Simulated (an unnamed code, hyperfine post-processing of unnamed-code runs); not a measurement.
# Reading the 7Li spectrum of LiMnPH2O5

Calculated values: DFT, PBEsol+U, plane-wave PAW, default files (PAW set soft_2), collinear spin, scalar-relativistic (unnamed code), contact and point-dipole shifts scaled to 298 K with Θ = 0 K (a pure Curie law); spin-only moments, above the ordering temperature.

```xyz
20
Lattice="4.8552 0.0000 0.0000 0.0000 5.6530 0.0000 -0.0007 0.0000 8.3567" Properties=species:S:1:pos:R:3 pbc="T T T"
Mn    3.0627    2.8265    8.1599
Mn    0.6358    0.0000    0.1968
P     3.4065    0.0000    6.5252
P     0.9795    2.8265    1.8315
O     1.6985    1.5858    1.1602
O     4.1254    1.2408    7.1965
O     4.1254    4.4123    7.1965
O     1.6985    4.0673    1.1602
O     3.8043    0.0000    1.8262
O     1.3761    2.8265    6.5305
O     1.9241    0.0000    6.8987
O     4.3523    2.8265    1.4580
O     3.5980    0.0000    5.0165
O     1.1710    2.8265    3.3402
Li    4.6202    0.0000    3.5662
Li    2.1927    2.8265    4.7908
H     0.7603    2.0439    6.6620
H     3.1885    0.7826    1.6947
H     3.1885    4.8704    1.6947
H     0.7603    3.6091    6.6620
```

7Li MAS at 4.7 T (77.8 MHz), 60 kHz, 298 K; contact and dipolar shift alone, no orbital or quadrupolar part; lines under 1.5 % of the strongest are left out. NMR lines, with heights relative to the strongest:

| position (ppm) | intensity |
| --- | --- |
| -1489.2 | 11 |
| -717.8 | 84 |
| 53.7 | 100 |
| 825.1 | 35 |
| 1596.5 | 27 |
| 2368.0 | 5.1 |

**Question.** Which lines are isotropic ones rather than spinning sidebands, and which Li atoms give them?

Sidebands are spaced by 771 ppm (the spinning rate over the resonance of 77.8 MHz). An isotropic line need not be the tallest: it is the area-weighted centre of its own family of sidebands, and the one that stays put when the rate is changed. Isotropic shifts: 54 ppm for atom 15 and the 1 atom equivalent to it (1 Mn through links of 109° (1)), reduced anisotropy 2003 ppm.

Wall times in the study that this comes from, which may hold more runs than are used here (unnamed code, LiMnPH2O5, 20 atoms), all on 4 threads of Intel Xeon 6975P-C (Granite Rapids), shared host:

| run | level | k-mesh | cutoff | runs | wall time |
| --- | --- | --- | --- | --- | --- |
| relaxation of atoms and fields at the nuclei | PBEsol+U, spin-polarised | 4×4×3 | 420 eV | 1 | 59 s |
| SCF and fields at the nuclei | PBEsol+U, spin-polarised | 5×4×3 | 420 eV | 2 | 19 to 21 s each |
| SCF and fields at the nuclei | PBEsol, spin-polarised | 5×4×3 | 420 eV | 1 | 20 s |
| SCF and fields at the nuclei | r2SCAN, spin-polarised | 5×4×3 | 500 eV | 1 | 35 s |

[Logs are printed without paths, hosts, clocks, repeated set-up lines and the standing remarks that a program may print on its own settings, such as how far it seeks lower states.]

[Hosts, paths, dates, database ids (printed as entryN), source tags and the programs' standing remarks are cut or masked in the printed files.]
